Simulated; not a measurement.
## Worked example: self-consistent single point of a (001) slab of MgMo3 (cut from a parent of space group no. 225; 8 atoms in the cell) in the unnamed code

Computed with PBE, PAW files (plane waves; the unnamed code).

The input file:

Input for a build of the unnamed code from before 0.2:
```yaml
# MgMo3
crystal:
  lattice:
    - [4.509241, 0.000000, 0.000000]
    - [-4.509241, 4.509241, 0.000000]
    - [0.000000, 0.000000, 14.782800]
  atoms:
    - { symbol: Mg, position: [0.000000, 0.000000, 0.661769] }
    - { symbol: Mg, position: [0.000000, 0.500000, 0.446079] }
    - { symbol: Mo, position: [0.500000, 0.000000, 0.553921] }
    - { symbol: Mo, position: [0.500000, 0.500000, 0.553921] }
    - { symbol: Mo, position: [0.000000, 0.500000, 0.661769] }
    - { symbol: Mo, position: [0.500000, 0.500000, 0.338231] }
    - { symbol: Mo, position: [0.500000, 0.000000, 0.338231] }
    - { symbol: Mo, position: [0.000000, 0.000000, 0.446079] }
kpoints:
  mp_grid:
    grid: [5, 5, 1]
hamiltonian:
  xc: pbe
  pseudopotentials:
    paw: { folder: ./paw }
    kind: paw
scf:
  occupations:
    method: fermi_dirac
    width: 0.136
output:
  forces: true
  eigenvalues: true
  stress: true
```

Output (repeated stretches shortened):

```
WARN basis.ecutwfc = 420 eV, the default
WARN dft: RAYON_NUM_THREADS=1 ignored (pool sized by the plan → 1); use --threads N
scf.n_bands auto-derived: 64 (N_el = 104.0; filled up to band 52; 63 by the electrons, moments and atoms)
Pseudopotentials: kind: paw
Pseudopotential: Mg, paw, valence charge 10
Pseudopotential: Mo, paw, valence charge 14
Crystal: 8 atoms, lattice volume = 300.582 Å³
Basis set: ecut = 420 eV, 5905 PW (Γ), exchange–correlation on 64×90×200 points (8 copies of the dense FFT grid, shifted against one another)
Bands: 64, of which v1, the nominal top of the filled ones, is band 52 counted from 1 (51 counted from 0)
Symmetry: 8 space group operations
Space group: P4mm (ITA 99), of the structure as read, at distance tolerance 6.7e-5 Å
k-points: 6 of 25
Initial density: superposition of atomic densities (neutral atoms: chi_scale 0, normalization atom)
Initial wavefunctions: pseudopotential atomic-orbital guess
Eigensolver: davidson
Functional: x = pbe(κ = 0.804, μ = 0.2195149727645171), c = pbe(β = 0.06672455060314922)
SCF iter   1: F=—  HF=-33582.631415 eV  |F-HF|=—  |Δ(HF+E_count)|=         —  Δρ=7.12e-2  dr2=6.80e1  ethr=3.10e-3  ⟨swp⟩=7.8  Hψ=1723  notcnv=0
all-band conjugate gradients solve this SCF's bands
preconditioner: auto → LDOS
SCF iter   2: F=—  HF=-33587.988770 eV  |F-HF|=—  |Δ(HF+E_count)|=    5.36e0  Δρ=1.10e-1  dr2=1.95e2  ethr=3.10e-3  ⟨swp⟩=4.8  Hψ=1116  notcnv=0  defer=1  recentre
SCF iter   3: F=—  HF=-33576.082332 eV  |F-HF|=—  |Δ(HF+E_count)|=    1.19e1  Δρ=3.10e-2  dr2=1.32e1  ethr=3.10e-3  ⟨swp⟩=4.5  Hψ=1007  notcnv=0
SCF iter   4: F=—  HF=-33575.133260 eV  |F-HF|=—  |Δ(HF+E_count)|=   9.49e-1  Δρ=6.08e-3  dr2=3.19e-1  ethr=3.10e-3  ⟨swp⟩=2.7  Hψ=614  notcnv=0
SCF iter   5: F=—  HF=-33575.124302 eV  |F-HF|=—  |Δ(HF+E_count)|=   8.96e-3  Δρ=1.76e-3  dr2=4.65e-2  ethr=3.06e-4  ⟨swp⟩=2.0  Hψ=500  notcnv=0
SCF iter   6: F=—  HF=-33575.121785 eV  |F-HF|=—  |Δ(HF+E_count)|=   2.52e-3  Δρ=6.49e-4  dr2=2.42e-3  ethr=4.47e-5  ⟨swp⟩=2.0  Hψ=494  notcnv=0
SCF iter   7: F=—  HF=-33575.122112 eV  |F-HF|=—  |Δ(HF+E_count)|=   3.27e-4  Δρ=2.78e-4  dr2=5.50e-4  ethr=2.33e-6  ⟨swp⟩=2.2  Hψ=677  notcnv=0
SCF iter   8: F=—  HF=-33575.122080 eV  |F-HF|=—  |Δ(HF+E_count)|=   3.14e-5  Δρ=7.16e-5  dr2=2.60e-5  ethr=5.28e-7  ⟨swp⟩=2.0  Hψ=459  notcnv=0
SCF iter   9: F=—  HF=-33575.122034 eV  |F-HF|=—  |Δ(HF+E_count)|=   4.63e-5  Δρ=2.74e-5  dr2=6.12e-6  ethr=2.50e-8  ⟨swp⟩=2.5  Hψ=617  notcnv=0
SCF iter  10: F=—  HF=-33575.122035 eV  |F-HF|=—  |Δ(HF+E_count)|=   1.04e-6  Δρ=1.35e-5  dr2=1.79e-6  ethr=5.88e-9  ⟨swp⟩=2.0  Hψ=494  notcnv=0
SCF iter  11: F=-33575.122035 eV  HF=-33575.122035 eV  |F-HF|=1.04e-8  |Δ(HF+E_count)|=   5.79e-8  Δρ=3.52e-6  dr2=5.86e-8  ethr=9.62e-11  ⟨swp⟩=8.7  Hψ=1894  notcnv=0
SCF 1 converged in 11 iterations: F = -33575.122035 eV  dr2 = 5.86e-8
SCF converged after 11 iterations
Free energy (F): -33575.122035 eV
Harris-Foulkes:  -33575.122035 eV  (|F-HF|=1.04e-8)
Internal energy: -33574.522104 eV  (E = F + TS)
E sigma→0 (E₀):  -33574.822070 eV
Entropy (-TS):   -0.599931 eV (-74.991 meV/atom)
Fermi energy:    5.312060 eV
--- Per-component energies (eV) ---
  E_band       = -2316.242750
  E_kinetic    = 2648.870945
  E_local      = -47394.162179  (includes V_loc(G=0)·N_el)
  E_nonlocal   = 1289.840238
  E_hartree    = 21774.714213
  E_xc         = -1095.628487
  E_vxc        = -1366.576978  (∫ρ·V_xc dr)
  E_paw        = -19872.776089  (= ΣΔE_a)
  E_vpaw       = -1043.602511  (= ΣTr[D̂ρ^β])
  E_aug_tail   = -0.000012  (compensation charges beyond the density's cutoff)
  E_ewald      = 9074.619268
  E_smearing   = -0.599931  (= −TS)
  E_closure    = -0.000000  (closes the sum)
  Σ components = -33575.122035   (vs F -33575.122035, Δ=0.00e0)
--- Forces (eV/Å), atoms counted from 1 ---
  atom   1  Mg     0.00000000     0.00000000     1.16602503
  atom   2  Mg     0.00000000    -0.00000000    -0.01308018
  atom   3  Mo     0.00000000    -0.00000000     0.87938383
  atom   4  Mo     0.00000000     0.00000000     0.87938383
  atom   5  Mo     0.00000000     0.00000000    -3.52079586
  atom   6  Mo    -0.00000000     0.00000000     0.63949334
  atom   7  Mo    -0.00000000     0.00000000     0.63949334
  atom   8  Mo     0.00000000     0.00000000    -0.66983902
  max |Σ_I F_I| component: 6.43e-5 eV/Å
--- Stress (GPa, compression-positive) ---
       -6.647234       0.000000       0.000000
        0.000000      -6.647234       0.000000
        0.000000      -0.000000      -3.600933
  P = ⅓ Tr σ = -5.6318 GPa (-56.318 kbar)
  The stress holds the Pulay correction. Without it, at fixed plane waves, as pw.x and ABINIT print it: P = -5.6437 GPa
--- Band table (eV; the first three rows and the last of 6) ---
  k-point 0: bands = ["-69.8683", "-69.1625", "-55.6808", "-55.5646", "-55.5182", "-55.5131", "-55.4017", "-55.3841", "-36.6693", "-36.6029", "-36.6029", "-35.9259", "-35.9231", "-35.9231", "-30.0349", "-30.0349", "-29.8560", "-29.7926", "-29.7926", [...]
  k-point 1: bands = ["-69.8683", "-69.1625", "-55.6721", "-55.5599", "-55.5225", "-55.5144", "-55.4045", "-55.3893", "-36.6694", "-36.6028", "-36.6028", "-35.9262", "-35.9230", "-35.9228", "-30.0238", "-30.0179", "-29.8983", "-29.8261", "-29.7885", [...]
  k-point 2: bands = ["-69.8683", "-69.1625", "-55.6558", "-55.5522", "-55.5329", "-55.5153", "-55.4076", "-55.3994", "-36.6696", "-36.6028", "-36.6026", "-35.9267", "-35.9229", "-35.9224", "-30.0040", "-29.9952", "-29.9454", "-29.8558", "-29.7847", [...]
  k-point 5: bands = ["-69.8683", "-69.1625", "-55.6294", "-55.5374", "-55.5332", "-55.5314", "-55.4174", "-55.4150", "-36.6700", "-36.6027", "-36.6026", "-35.9276", "-35.9225", "-35.9224", "-30.0704", "-30.0056", "-29.9930", "-29.9560", "-29.7010", [...]
```

The run converged in 11 iterations.

The starting cell comes from a database of computed structures (which also holds hypothetical and non-ambient phases and stackings), without a prior relaxation at this level. The slab is cut from that crystal, and its faces are unrelaxed. Spin polarisation is off. The two faces of this cut differ, and no dipole correction was used. Forces in this geometry exceed 1 eV/Å.
